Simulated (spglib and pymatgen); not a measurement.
# Ag3Sb in Pmmn

Space group Pmmn, origin choice 1 (No. 59); a = 4.8657 Å, b = 6.0264 Å, c = 5.3160 Å, α = β = γ = 90.00°

| atom | site | symmetry | x | y | z |
|---|---|---|---|---|---|
| Ag | 2b | mm2 | 0.5000 | 0.0000 | 0.3263 |
| Ag | 4e | m.. | 0.0000 | 0.2520 | 0.1538 |
| Sb | 2a | mm2 | 0.0000 | 0.0000 | 0.6702 |

### Question
Expand the sites to the full conventional cell.

### Answer
8 atoms, in fractional coordinates:

```csv
atom,x,y,z
Ag,0.0000,0.5000,0.6737
Ag,0.5000,0.0000,0.3263
Ag,0.0000,0.2520,0.1538
Ag,0.0000,0.7480,0.1538
Ag,0.5000,0.2480,0.8462
Ag,0.5000,0.7520,0.8462
Sb,0.0000,0.0000,0.6702
Sb,0.5000,0.5000,0.3298
```

The structure is the DFT-relaxed one (GGA, GGA+U or r2SCAN) of Materials Project entry mp-16240. (spglib and pymatgen; tolerance 0.01 Å.)
